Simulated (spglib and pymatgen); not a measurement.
Space group Cmcm (No. 63); a = 4.1393 Å, b = 16.2743 Å, c = 10.9120 Å, α = 90.00°, β = 90.00°, γ = 90.00°

```tsv
atom	site	symmetry	x	y	z
Cs	4c	m2m	0.0000	0.7423	0.2500
Tm	4a	2/m..	0.0000	0.0000	0.0000
Zn	4c	m2m	0.0000	0.4604	0.2500
Se	8f	m..	0.0000	0.3848	0.0560
Se	4c	m2m	0.0000	0.0540	0.2500
```

Task: Do the factor-group analysis of the Γ-point phonons.

Result: Point group mmm, 12 atoms in the primitive cell, 36 modes. Γ = 5Ag + 4B1g + B2g + 5B3g + 2Au + 7B1u + 7B2u + 5B3u. Acoustic: B1u + B2u + B3u. IR active: 6B1u + 6B2u + 4B3u. Raman active: 5Ag + 4B1g + B2g + 5B3g. Silent: 2Au. (Labels as in phonopy's character tables, standard setting.)

Coordinates from mp-505713 of the Materials Project (computed, not measured). Analysis: spglib and pymatgen, 0.01 Å.
